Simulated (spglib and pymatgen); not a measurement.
Space group R-3m, hexagonal axes (No. 166); a = b = 2.9452 Å, c = 15.5186 Å, α = β = 90.00°, γ = 120.00°

| atom | site | symmetry | x | y | z |
|---|---|---|---|---|---|
| Na | 3b | -3m | 0.0000 | 0.0000 | 0.5000 |
| Ni | 3a | -3m | 0.0000 | 0.0000 | 0.0000 |
| O | 6c | 3m | 0.0000 | 0.0000 | 0.2690 |

Do the factor-group analysis of the Γ-point phonons.

Point group -3m, 4 atoms in the primitive cell, 12 modes. Γ = A1g + Eg + 3A2u + 3Eu. Acoustic: A2u + Eu. IR active: 2A2u + 2Eu. Raman active: A1g + Eg. Silent: none. (Labels as in phonopy's character tables, standard setting.)

Which tensor components does the point group allow?

Point group: -3m
Centre of inversion: yes
Chiral (Sohncke) group: no
Spontaneous polarisation: forbidden
Dielectric tensor: 2 independent; non-zero ε11, ε22, ε33
Piezoelectric tensor: all zero
Elastic tensor: 6 independent; non-zero C11, C12, C13, C14, C22, C23, C24, C33, C44, C55, C56, C66

(Cartesian frame: a along x, b in the xy plane; Voigt indices.)

The structure is the DFT-relaxed one (GGA, GGA+U or r2SCAN) of Materials Project entry mp-578611. (spglib and pymatgen; tolerance 0.01 Å.)
